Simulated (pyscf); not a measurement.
Structures and frequencies: ωB97X-D3(BJ)/def2-SVP in PySCF.

**Question.** Estimate by transition-state theory the rate constant of I–SiH₂–I + water (H₂O) → HO–SiH(I)–I + hydrogen (H₂) (singlet surface; H–Si, H–O broken, O–Si, H–H formed) at 1200 K, with ωB97M-D3(BJ)/def2-TZVP energies (ideal gas, 1 atm, RRHO with modes under 100 cm⁻¹ raised to 100, one conformer, R ln 2 for rigid chiral ones; no tunnelling).

**Answer.** The electronic barrier is 32.7 kcal/mol and the thermal terms add +40.0, so ΔG‡ = 72.7 kcal/mol. With k_BT/h = 2.50e+13 s⁻¹ and RT = 2.385 kcal/mol, and a volume of 1.64e-19 cm³ per molecule at 1 atm, k = 2.4e-19 cm³ molecule⁻¹ s⁻¹. Wigner's tunnelling factor for 1458i cm⁻¹ would be 1.13. A shift of 1 kcal/mol in the barrier changes k by a factor 1.5. On the reactant side the descent ends in a complex, 4.6 kcal/mol under the separated species and 37.6 kcal/mol under the saddle at ωB97X-D3(BJ)/def2-TZVP. This is the saddle that the search found; another between the same sides may lie lower. Elements past Kr carry the def2 core potentials, without spin-orbit coupling.
